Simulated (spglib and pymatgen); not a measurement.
Space group I4₁/amd, origin choice 1 (No. 141); a = b = 4.567 Å, c = 10.139 Å, α = β = γ = 90.00°

```json
[
 {"atom": "Na", "site": "4a", "symmetry": "-4m2", "x": "0.0000", "y": "0.0000", "z": "0.0000"},
 {"atom": "Ho", "site": "4b", "symmetry": "-4m2", "x": "0.0000", "y": "0.0000", "z": "0.5000"},
 {"atom": "O", "site": "8e", "symmetry": "2mm.", "x": "0.0000", "y": "0.0000", "z": "0.2770"}
]
```

Question: Generate every atomic position in the conventional cell.

Answer: 16 atoms, in fractional coordinates:

| atom | x | y | z |
|---|---|---|---|
| Na | 0.0000 | 0.0000 | 0.0000 |
| Na | 0.0000 | 0.5000 | 0.2500 |
| Na | 0.5000 | 0.0000 | 0.7500 |
| Na | 0.5000 | 0.5000 | 0.5000 |
| Ho | 0.0000 | 0.0000 | 0.5000 |
| Ho | 0.0000 | 0.5000 | 0.7500 |
| Ho | 0.5000 | 0.0000 | 0.2500 |
| Ho | 0.5000 | 0.5000 | 0.0000 |
| O | 0.0000 | 0.0000 | 0.2770 |
| O | 0.0000 | 0.0000 | 0.7230 |
| O | 0.0000 | 0.5000 | 0.5270 |
| O | 0.0000 | 0.5000 | 0.9730 |
| O | 0.5000 | 0.0000 | 0.0270 |
| O | 0.5000 | 0.0000 | 0.4730 |
| O | 0.5000 | 0.5000 | 0.2230 |
| O | 0.5000 | 0.5000 | 0.7770 |

The structure is the DFT-relaxed one (GGA, GGA+U or r2SCAN) of Materials Project entry mp-755141. Worked out with spglib and pymatgen to 0.01 Å.
